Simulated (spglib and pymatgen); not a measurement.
## Nb5Si3P in P6₃/mcm

Space group P6₃/mcm (No. 193); a = 7.7552 Å, b = 7.7552 Å, c = 5.4795 Å, α = 90.00°, β = 90.00°, γ = 120.00°

```json
[
 {"atom": "Nb", "site": "4d", "symmetry": "3.2", "x": "0.3333", "y": "0.6667", "z": "0.0000"},
 {"atom": "Nb", "site": "6g", "symmetry": "m2m", "x": "0.2630", "y": "0.2630", "z": "0.2500"},
 {"atom": "Si", "site": "6g", "symmetry": "m2m", "x": "0.5996", "y": "0.5996", "z": "0.2500"},
 {"atom": "P", "site": "2b", "symmetry": "-3.m", "x": "0.0000", "y": "0.0000", "z": "0.0000"}
]
```

Task: Do the factor-group analysis of the Γ-point phonons.

Result: Point group 6/mmm, 18 atoms in the primitive cell, 54 modes. Γ = 2A1g + 3A2g + B1g + 2B2g + 3E1g + 5E2g + 4A2u + 4B1u + 2B2u + 6E1u + 4E2u. Acoustic: A2u + E1u. IR active: 3A2u + 5E1u. Raman active: 2A1g + 3E1g + 5E2g. Silent: 3A2g + B1g + 2B2g + 4B1u + 2B2u + 4E2u. (Labels as in phonopy's character tables, standard setting.)

Coordinates from mp-1190041 of the Materials Project (computed, not measured). Worked out with spglib and pymatgen to 0.01 Å.
